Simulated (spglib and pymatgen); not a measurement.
**Ba₃N: one structure**

Space group P6₃/mcm (No. 193); a = b = 7.7956 Å, c = 7.1110 Å, α = β = 90.00°, γ = 120.00°

| atom | site | symmetry | x | y | z |
|---|---|---|---|---|---|
| Ba | 6g | m2m | 0.2693 | 0.2693 | 0.7500 |
| N | 2b | -3.m | 0.0000 | 0.0000 | 0.0000 |

Task: Which reflections appear in the electron diffraction pattern down [001]?

Result: one of each Friedel pair, out to 0.39 1/Å (kinematic intensities, thin crystal, no double diffraction; above 0.5 % of the strongest):

| hkl | g (1/Å) | d (Å) | I (%) |
|---|---|---|---|
| 100 | 0.148 | 6.751 | 80 |
| 1 -1 0 | 0.148 | 6.751 | 80 |
| 010 | 0.148 | 6.751 | 80 |
| 2 -1 0 | 0.257 | 3.898 | 51 |
| 110 | 0.257 | 3.898 | 51 |
| 1 -2 0 | 0.257 | 3.898 | 51 |
| 200 | 0.296 | 3.376 | 22 |
| 2 -2 0 | 0.296 | 3.376 | 22 |
| 020 | 0.296 | 3.376 | 22 |
| 3 -1 0 | 0.392 | 2.552 | 6.7 |
| 3 -2 0 | 0.392 | 2.552 | 6.7 |
| 210 | 0.392 | 2.552 | 6.7 |
| 2 -3 0 | 0.392 | 2.552 | 6.7 |
| 120 | 0.392 | 2.552 | 6.7 |
| 1 -3 0 | 0.392 | 2.552 | 6.7 |

The structure is the DFT-relaxed one (GGA, GGA+U or r2SCAN) of Materials Project entry mp-10736. (spglib and pymatgen; tolerance 0.01 Å.)
